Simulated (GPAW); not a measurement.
# Ti K ELNES/XANES of rock-salt (TiN)₁₋ₓ(TiC)ₓ at x = 0.75 from DFT

What does the Ti K edge look like in rock-salt (TiN)₁₋ₓ(TiC)ₓ at x = 0.75?

Main program and level: GPAW 26.7.0; X-ray absorption from dipole matrix elements to empty bands, plane-wave PAW PBE.

### Step 1. The starting structure

The cell holds 16 atoms: 8 Ti, 6 C and 2 N. Cell: a = 6.090 Å, b = 6.090 Å, c = 6.090 Å, α = 60.0°, β = 60.0°, γ = 60.0°. 16-atom rock-salt cell, 6 of 8 N sites taken by C at random, lattice constants typed for the ends and interpolated (Vegard).

### Step 2. Relaxation

The cell was built by hand, so its atoms are relaxed first: near-edge features follow bond lengths closely.

The input, relax.py:

```python
import numpy as np
from ase import Atoms
from ase.parallel import parprint, paropen
from gpaw import GPAW, PW, FermiDirac, Mixer, MixerDif, setup_paths
from ase.optimize import BFGS

atoms = Atoms('TiCTiCTiCTiNTiCTiCTiNTiC',
    cell=[[0, 4.306, 4.306],
     [4.306, 0, 4.306],
     [4.306, 4.306, 0]],
    scaled_positions=[[0.003097, 0.001223, 0.000118],
     [0.748405, 0.251464, 0.252465],
     [0.000155, 0.999375, 0.502813],
     [0.750186, 0.252027, 0.748275],
     [0.99675, 0.497308, 0.002236],
     [0.751751, 0.748161, 0.251752],
     [0.998825, 0.500198, 0.500918],
     [0.750991, 0.748634, 0.751019],
     [0.50164, 0.998723, 0.997076],
     [0.248313, 0.25013, 0.250555],
     [0.495658, 0.004114, 0.503011],
     [0.25414, 0.249593, 0.746745],
     [0.501375, 0.506632, 0.000308],
     [0.252049, 0.751421, 0.245575],
     [0.497678, 0.499826, 0.49876],
     [0.249808, 0.74677, 0.750171]],
    pbc=True)
atoms.calc = GPAW(legacy_gpaw=True, mode=PW(500, force_complex_dtype=True), xc='PBE', setups={},
    kpts={'size': (5, 5, 5), 'gamma': True}, occupations=FermiDirac(0.08),
    charge=0, mixer=Mixer(0.1, 5, 50), maxiter=150,
    convergence={'density': 0.0001, 'eigenstates': 1e-6}, txt='relax.txt')
steps = []
opt = BFGS(atoms, logfile='-')
opt.attach(lambda: steps.append([atoms.get_potential_energy(), float(np.linalg.norm(atoms.get_forces(), axis=1).max())]))
done = opt.run(fmax=0.05, steps=30)
out = dict(done=bool(done), steps=steps, frac=atoms.get_scaled_positions().tolist())
import json
with paropen('out.json', 'w') as f:
    json.dump(out, f)
```

The run is started by

```sh
OMP_NUM_THREADS=1 mpirun -n 4 gpaw python relax.py
```

Numbers of over 12 decimals in the logs are rounded to 6 here.

The log of the run:

```text
Input parameters:
  convergence: {density: 0.0001,
                eigenstates: 1e-06}
  kpts: {gamma: True,
         size: (5, 5, 5)}
  maxiter: 150
  mixer: {backend: pulay,
          beta: 0.1,
          method: separate,
          nmaxold: 5,
          weight: 50}
  mode: {ecut: 500.0,
         force_complex_dtype: True,
         name: pw}
  occupations: {fixmagmom: False,
                name: fermi-dirac,
[...]
Forces in eV/Ang:
[...]
14 Ti   -0.00904    0.00022    0.00668
 15 C    -0.02257    0.00332    0.00184
Step     Time          Energy          fmax
BFGS:    0 01:28:38     -141.242649        1.107120
BFGS:    1 01:29:35     -141.294715        0.682474
BFGS:    2 01:30:40     -141.325649        0.178942
BFGS:    3 01:31:20     -141.328615        0.144143
BFGS:    4 01:32:19     -141.331415        0.069872
BFGS:    5 01:32:58     -141.331789        0.048224
[key lines of the parts left out:]
Converged after 6 iterations.
Dipole moment: (-0.303111, -0.077041, -0.312833) |e|*Ang
Free energy:   -141.331789
Fermi level: 10.94513
```

Elapsed: 7.5 min, on 4 MPI ranks of Intel Xeon Platinum 8223CL at 3.00GHz (Skylake/Cascade Lake), shared host; peak memory 0.46 GiB; 30 min of CPU time.

In 5 steps the energy fell by 89 meV (energies extrapolated to zero smearing) and the largest force to 0.048 eV/Å. Atom 13 (Ti; the text counts from 1, the script from 0) is among those that moved most, by 0.05 Å.

### Step 3. The field without a hole

The ground state comes first: it tells whether the system has a gap, which decides how the excited electron is treated.

The input, scf.py:

```python
import numpy as np
from ase import Atoms
from ase.parallel import parprint, paropen
from gpaw import GPAW, PW, FermiDirac, Mixer, MixerDif, setup_paths
from gpaw.test import gen
setup_paths.insert(0, '.')
gen('Ti', name='nch1s', xcname='PBE', corehole=(1, 0, 0), write_xml=True)
from gpaw.mpi import world
world.barrier()

atoms = Atoms('TiCTiCTiCTiNTiCTiCTiNTiC',
    cell=[[0, 4.306, 4.306],
     [4.306, 0, 4.306],
     [4.306, 4.306, 0]],
    scaled_positions=[[0.0005151, 0.9999194, 0.0005994],
     [0.7499544, 0.2502067, 0.2502343],
     [0.9998718, 0.001118, 0.5002637],
     [0.7501374, 0.250454, 0.7501061],
     [0.0001472, 0.5002232, 0.9999353],
     [0.7499987, 0.7504502, 0.250026],
     [0.9998392, 0.4992348, 0.5002425],
     [0.7500113, 0.750372, 0.7501834],
     [0.5004036, 0.0016593, 0.9998778],
     [0.2500726, 0.2503039, 0.2501897],
     [0.5003809, 0.0001844, 0.5000865],
     [0.24989, 0.2503437, 0.7502019],
     [0.5000242, 0.4993611, 0.9998956],
     [0.2501086, 0.7505779, 0.2499367],
     [0.4995715, 0.5007571, 0.4997478],
     [0.2498511, 0.7504766, 0.7502742]],
    pbc=True)
atoms.calc = calc = GPAW(legacy_gpaw=True, mode=PW(500, force_complex_dtype=True), xc='PBE', setups={0: 'nch1s'},
    kpts={'size': (4, 4, 4), 'gamma': True}, occupations=FermiDirac(0.05),
    charge=0, mixer=Mixer(0.1, 5, 50), maxiter=150,
    convergence={'density': 0.0001, 'eigenstates': 1e-6}, txt='scf.txt')
energy = atoms.get_potential_energy() + calc.get_reference_energy()
ef = calc.get_fermi_level()
out = dict(energy=energy, fermi=ef, forces=atoms.get_forces().tolist())
parprint(f'all-electron energy {energy:.4f} eV, Fermi level {ef:.4f} eV')
ev = np.array([[calc.get_eigenvalues(k, s) for k in range(len(calc.get_ibz_k_points()))] for s in range(calc.get_number_of_spins())])
out['homo'], out['lumo'], out['counts'] = ev[ev < ef].max(), ev[ev > ef].min(), sorted(set((ev < ef).sum((0, 2)).tolist()))
out['filled'] = (ev[:, 0] < ef).sum(1).tolist()
import json
with paropen('out.json', 'w') as f:
    json.dump(out, f)
```

The run is started by

```sh
OMP_NUM_THREADS=1 mpirun -n 4 gpaw python scf.py
```

The log of the run:

```text
Input parameters:
  convergence: {density: 0.0001,
                eigenstates: 1e-06}
  kpts: {gamma: True,
         size: (4, 4, 4)}
  maxiter: 150
  mixer: {backend: pulay,
          beta: 0.1,
          method: separate,
          nmaxold: 5,
          weight: 50}
  mode: {ecut: 500.0,
         force_complex_dtype: True,
         name: pw}
  occupations: {fixmagmom: False,
                name: fermi-dirac,
                width: 0.05}
  setups: {0: nch1s}
  xc: PBE

Initialize ...

[... PAW data sets ...]

Reference energy: -194921.326422  # eV

Spin-paired calculation

[... convergence settings ...]
Symmetries present (total): 1
  [... symmetry matrices ...]

64 k-points: 4 x 4 x 4 Monkhorst-Pack grid + [1/8,1/8,1/8]
36 k-points in the irreducible part of the Brillouin zone
       k-points in crystal coordinates                weights
   0:     0.00000000    0.00000000    0.00000000          1/64
   1:     0.00000000    0.00000000    0.25000000          2/64
   2:     0.00000000    0.00000000    0.50000000          1/64
   3:     0.00000000    0.25000000   -0.25000000          2/64
   4:     0.00000000    0.25000000    0.00000000          2/64
   5:     0.00000000    0.25000000    0.25000000          2/64
   6:     0.00000000    0.25000000    0.50000000          2/64
   7:     0.00000000    0.50000000    0.00000000          1/64
   8:     0.00000000    0.50000000    0.25000000          2/64
   9:     0.00000000    0.50000000    0.50000000          1/64
          ...
  35:     0.50000000    0.50000000    0.50000000          1/64

Wave functions: Plane wave expansion
  Cutoff energy: 500.000 eV
  Number of coefficients (min, max): 4015, 4088
  Pulay-stress correction: 0.000000 eV/Ang^3 (de/decut=0.000000)
  Using FFTW library
  Wavefunction extrapolation:
    Improved wavefunction reuse through dual PAW basis

Occupation numbers: Fermi-Dirac:
  width: 0.0500  # eV

Eigensolver
   Davidson(niter=2)

Densities:
  Coarse grid: 32*32*32 grid
  Fine grid: 64*64*64 grid
  Total Charge: 0.000000

Density mixing:
  Method: separate
  Backend: pulay
  Linear mixing parameter: 0.1
  old densities: 5
  Width of damping distribution: 1.1
  Damping of long wavelength oscillations: 50

[... Hamiltonian set-up ...]
Number of atoms: 16
Number of atomic orbitals: 136
Number of bands in calculation: 82
Number of valence electrons: 130
Bands to converge: occupied

... initialized

Initializing position-dependent things.

Density initialized from atomic densities
Creating initial wave functions:
  82 bands from LCAO basis set

                Ti   N
               C
           Ti   C    Ti
         C     Ti   C

             N  Ti
         Ti Ti C    Ti
        C

Atomic positions and initial magnetic moments

Positions:
   0 Ti     4.308234    0.004799    4.307871    ( 0.0000,  0.0000,  0.0000)
   1 C      2.154899    4.306813    4.306694    ( 0.0000,  0.0000,  0.0000)
   2 Ti     2.158950    6.459583    4.310262    ( 0.0000,  0.0000,  0.0000)
   3 C      4.308412    6.460049    4.308547    ( 0.0000,  0.0000,  0.0000)
   4 Ti     6.459683    4.306355    2.154595    ( 0.0000,  0.0000,  0.0000)
   5 C      4.308051    4.306106    6.460933    ( 0.0000,  0.0000,  0.0000)
   6 Ti     4.303749    6.459352    6.455013    ( 0.0000,  0.0000,  0.0000)
[...]
13 N      4.308216    2.153195    4.308956    ( 0.0000,  0.0000,  0.0000)
  14 Ti     4.308174    4.303069    4.307415    ( 0.0000,  0.0000,  0.0000)
  15 C      6.462233    4.306540    4.307411    ( 0.0000,  0.0000,  0.0000)

Unit cell:
           periodic     x           y           z      points  spacing
  1. axis:    yes    0.000000    4.306000    4.306000    32     0.1554
  2. axis:    yes    4.306000    0.000000    4.306000    32     0.1554
  3. axis:    yes    4.306000    4.306000    0.000000    32     0.1554

  Lengths:   6.089604   6.089604   6.089604
  Angles:   60.000000  60.000000  60.000000

Effective grid spacing dv^(1/3) = 0.1695

iter:   1  -160.408922
iter:   2  -147.797001   -0.29  -0.90
iter:   3  -140.445931   +0.59  -1.04
iter:   4  -141.156582   -0.27  -1.61
iter:   5  -141.204341   -1.09  -1.59
iter:   6  -142.759038   -0.49  -1.59
iter:   7  -142.967629   -1.07  -1.54
iter:   8  -141.227101   -0.59  -1.59
iter:   9  -141.391198   -1.00  -2.51
iter:  10  -141.348948   -2.48  -2.45
iter:  11  -141.349925c  -2.85  -3.05
iter:  12  -141.350785c  -3.40  -3.24
iter:  13  -141.351562c  -3.35  -3.36
iter:  14  -141.350749c  -3.66  -3.28
iter:  15  -141.350658c  -4.59  -3.52
iter:  16  -141.350715c  -4.58  -3.75
iter:  17  -141.350672c  -4.87  -3.82
iter:  18  -141.350733c  -4.82  -3.91
iter:  19  -141.350675c  -5.34  -3.87
iter:  20  -141.350678c  -5.50  -4.43c
iter:  21  -141.350677c  -6.33c -4.36c

Converged after 21 iterations.

Dipole moment: (-0.303810, -0.077034, -0.313790) |e|*Ang

Energy contributions relative to reference atoms: (reference = -194921.326422)

Kinetic:       +130.235039
Potential:     -139.022434
External:        +0.000000
XC:            -132.776479
Entropy (-ST):   -0.012973
Local:           +0.219684
SIC:             +0.000000
--------------------------
Free energy:   -141.357163
Extrapolated:  -141.350677

Showing only first 2 kpts
 Kpt  Band  Eigenvalues  Occupancy
  0    63     10.48816    1.99903
  0    64     11.09047    0.02386
  0    65     11.09094    0.02364
  0    66     11.09568    0.02152

  1    63     10.06020    2.00000
  1    64     10.43526    1.99966
  1    65     10.62049    1.98638
  1    66     10.80846    1.54534

Fermi level: 10.86963

No gap
No difference between direct/indirect transitions

Forces in eV/Ang:
  0 Ti   -0.00383   -0.00935    0.00081
  1 C     0.00354   -0.00144    0.01505
  2 Ti    0.01919    0.00533    0.03149
  3 C    -0.00831   -0.01005   -0.00938
  4 Ti    0.02659   -0.03365   -0.00585
  5 C    -0.00528    0.01196   -0.00593
  6 Ti   -0.00896    0.00386    0.00172
[...]
13 N    -0.00333    0.01024   -0.01806
 14 Ti   -0.00309   -0.00208    0.00709
 15 C    -0.02575    0.00232    0.00204
Scalar-relativistic atomic PBE calculation for Ti (Titanium, Z=22)
Core hole in 1s state (1s occupation: 2.0)
600 radial gridpoints.
|------------------------------------------------|
|------------------------------------------------|
[... the atom generator's iteration count ...]

Energy contributions:
-------------------------
Kinetic:     +860.511654
XC:           -41.917692
Potential:  -1672.060769
-------------------------
Total:       -853.466807

state      eigenvalue         ekin         rmax
-----------------------------------------------
1s^2.0 :  -178.884102   236.117456        0.046
2s^2.0 :   -19.728922    40.906723        0.269
2p^6.0 :   -16.326572    39.665249        0.220
3s^2.0 :    -2.301366     8.380954        0.869
3p^6.0 :    -1.428160     7.112963        0.902
3d^2.0 :    -0.156485     3.683416        0.981
4s^2.0 :    -0.164137     0.832643        2.921
4p^0.0 :    -0.053893     0.437167        3.813
-----------------------------------------------
(units: Bohr and Hartree)

Generating PAW setup
Kinetic energy of the core from tauc = 796.397006
Cutoffs:
rc(s)=2.400
rc(p)=2.000
rc(d)=2.000
rc(vbar)=1.800
rc(comp)=2.300
rc(nct)=2.400

Kinetic energy of the core states: 792.039849
Charge: 0.0
Core electrons: 10.0
Valence electrons: 12.0
Pseudo-core charge: 0.000001
Shape function alpha=1.890
Pseudo-electron charge 6.356241
state    eigenvalue         norm
--------------------------------
3s(2) :    -2.301366     0.296262
4s(2) :    -0.164137     0.992018
3p(6) :    -1.428160     0.433832
4p(0) :    -0.053893     0.982293
3d(2) :    -0.156485     0.588344
*d    :     0.843515
--------------------------------

Diagonalizing with gridspacing h=0.050

state   all-electron     PAW
-------------------------------
3s:      -2.301366    -2.301666
3p:      -1.428160    -1.428851
3d:      -0.156485    -0.156983
*f:                    0.063889
-------------------------------
all-electron energy -195062.6771 eV, Fermi level 10.8696 eV
```

Run time: 1.9 min. Hardware: 4 MPI ranks; peak memory 0.41 GiB; 7.7 min of CPU time.

The mesh shows no gap, so the system is treated as a metal and the core electron is put at the Fermi level (neutral cell).

### Step 4. Reference energy of the cell

The photon energy needs a difference of total energies, so the cell and mesh of the coming hole run are first run without a hole.

Changes to scf.py since step 3:

```diff
@@ -32,3 +32,3 @@
 atoms.calc = calc = GPAW(legacy_gpaw=True, mode=PW(500, force_complex_dtype=True), xc='PBE', setups={0: 'nch1s'},
-    kpts={'size': (4, 4, 4), 'gamma': True}, occupations=FermiDirac(0.05),
+    kpts={'size': (5, 5, 5), 'gamma': True}, occupations=FermiDirac(0.1),
     charge=0, mixer=Mixer(0.1, 5, 50), maxiter=150,
```

The log of the run:

```text
Input parameters:
  convergence: {density: 0.0001,
                eigenstates: 1e-06}
  kpts: {gamma: True,
         size: (5, 5, 5)}
  maxiter: 150
  mixer: {backend: pulay,
          beta: 0.1,
          method: separate,
          nmaxold: 5,
          weight: 50}
  mode: {ecut: 500.0,
         force_complex_dtype: True,
         name: pw}
  occupations: {fixmagmom: False,
                name: fermi-dirac,
[...]
4s(2) :    -0.164137     0.992018
3p(6) :    -1.428160     0.433832
4p(0) :    -0.053893     0.982293
3d(2) :    -0.156485     0.588344
*d    :     0.843515
--------------------------------

Diagonalizing with gridspacing h=0.050

state   all-electron     PAW
-------------------------------
3s:      -2.301366    -2.301666
3p:      -1.428160    -1.428851
3d:      -0.156485    -0.156983
*f:                    0.063889
-------------------------------
all-electron energy -195062.6187 eV, Fermi level 10.9337 eV
[key lines of the parts left out:]
Converged after 26 iterations.
Dipole moment: (-0.303639, -0.076989, -0.313555) |e|*Ang
Free energy:   -141.353640
Fermi level: 10.93373
```

Run time: 3.7 min. Hardware: 4 MPI ranks; peak memory 0.46 GiB; 15 min of CPU time.

Reference energy: -195062.619 eV with the cores included.

(Part 1 of 3 ends here.)

[Banner, clock and machine lines of the logs are left out without a mark of their own.]

[Logs are printed without paths, hosts, clocks, repeated set-up lines and the standing remarks that a program may print on its own settings, such as how far it seeks lower states.]

[Hosts, paths, dates, database ids (printed as entryN), source tags and the programs' standing remarks are cut or masked in the printed files.]

[Lists of maxima count a maximum above −3 eV only where it reaches 4 % of the highest in the window and stands out from its surroundings by 2 % of it (1.5 % where it reaches 55 %); shoulders and weaker maxima are passed over, and of the rest the first, up to two pre-edge ones and the few strongest are named.]
